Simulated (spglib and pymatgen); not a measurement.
Tm3Ga8Ag3 in Immm

Space group Immm (No. 71); a = 4.3601 Å, b = 9.5438 Å, c = 12.7652 Å, α = β = γ = 90.00°

```tsv
atom	site	symmetry	x	y	z
Tm	2c	mmm	0.0000	0.0000	0.5000
Tm	4i	mm2	0.0000	0.0000	0.2042
Ga	8l	m..	0.0000	0.2809	0.3580
Ga	8l	m..	0.0000	0.3696	0.1572
Ag	2b	mmm	0.5000	0.0000	0.0000
Ag	4g	m2m	0.0000	0.1878	0.0000
```

Problem. What layers does a cut along (110) meet, and what is the surface unit cell?

Solution. Surface mesh 8.262 Å × 8.262 Å, angle 101.2°, area 66.97 Å². The stacking repeats (up to a lateral shift) every 3.966 Å. Layers (atoms within 0.1 Å grouped), per mesh:

```tsv
layer	height (Å)	atoms	gap to next (Å)
1	0.00	Ag	0.37
2	0.37	Ga2	0.35
3	0.72	Ga2	0.52
4	1.24	Ag	0.52
5	1.76	Ga2	0.35
6	2.11	Ga2	0.37
7	2.48	Ag	0.74
8	3.22	Tm3	0.74
```

Coordinates from mp-1103847 of the Materials Project (computed, not measured). (spglib and pymatgen; tolerance 0.01 Å.)
